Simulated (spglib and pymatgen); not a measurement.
```cif
data_Cl6Zr2
_chemical_formula_sum 'Zr2 Cl6'
_space_group_name_H-M_alt 'P-1'
_space_group_IT_number 2
_space_group_name_Hall '-P 1'
_cell_length_a 6.20826
_cell_length_b 6.21316
_cell_length_c 7.22830
_cell_angle_alpha 90.256
_cell_angle_beta 115.267
_cell_angle_gamma 117.841
loop_
_atom_site_label
_atom_site_type_symbol
_atom_site_symmetry_multiplicity
_atom_site_Wyckoff_symbol
_atom_site_fract_x
_atom_site_fract_y
_atom_site_fract_z
_atom_site_occupancy
Zr1 Zr 2 i 0.14257 0.85702 0.99995 1
Cl1 Cl 2 i 0.34791 0.07470 0.77592 1
Cl2 Cl 2 i 0.33325 0.24353 0.26573 1
Cl3 Cl 2 i 0.00019 0.42332 0.77624 1
```

### Question
How many optical modes are there at Γ, of which symmetry, and which show in IR and Raman spectra?

### Answer
Point group -1, 8 atoms in the primitive cell, 24 modes. Γ = 12Ag + 12Au. Acoustic: 3Au. IR active: 9Au. Raman active: 12Ag. Silent: none. (Labels as in phonopy's character tables, standard setting.)

Structure: Materials Project mp-1100795, relaxed with DFT. By spglib and pymatgen, symprec 0.01 Å.
